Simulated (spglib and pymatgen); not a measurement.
Space group P4₂/n, origin choice 1 (No. 86); a = 9.930 Å, b = 9.930 Å, c = 5.317 Å, α = 90.00°, β = 90.00°, γ = 90.00°

```tsv
atom	site	symmetry	x	y	z
Ce	2a	-4..	0.0000	0.0000	0.0000
I	8g	1	0.2235	0.5012	0.0335
O	8g	1	0.0726	0.1552	0.3093
O	8g	1	0.0814	0.1951	0.8010
O	8g	1	0.3783	0.0907	0.0062
```

Compute the powder pattern for Fe Kα radiation (λ = 1.93735 Å).

Simulated powder pattern, Fe Kα, λ = 1.93735 Å (kinematic, ideal powder, no thermal factors, no anomalous dispersion; the 30 strongest lines at most, above 1 %, up to 2θ = 90°):

```csv
2θ (°),I/Imax (%),hkl
15.86,4.1,(110)
22.50,11,(200)
23.85,3.5,(101)
30.96,4.9,(201)
32.03,25,(220)
33.02,100,(211)+(121)
35.94,9.8,(130)+(310)
40.33,8.1,(301)
42.73,12,(002)
45.93,16,(400)
46.67,18,(231)+(321)
48.82,3.0,(202)
48.90,6.9,(330)
54.39,5.5,(222)
57.03,10,(312)+(132)
60.85,3.2,(232)+(322)
62.75,3.7,(341)+(431)
64.53,13,(402)
66.92,5.7,(332)
66.98,7.2,(440)
67.56,27,(521)+(251)
70.94,3.0,(203)
72.09,9.7,(213)+(123)
75.01,1.9,(502)+(432)
76.74,6.4,(611)+(161)
81.07,3.0,(233)+(323)
82.79,7.1,(442)
87.23,3.4,(550)+(710)
88.74,2.9,(423)+(243)
89.94,3.1,(701)
```

Structure: Materials Project mp-23493, relaxed with DFT. By spglib and pymatgen, symprec 0.01 Å.
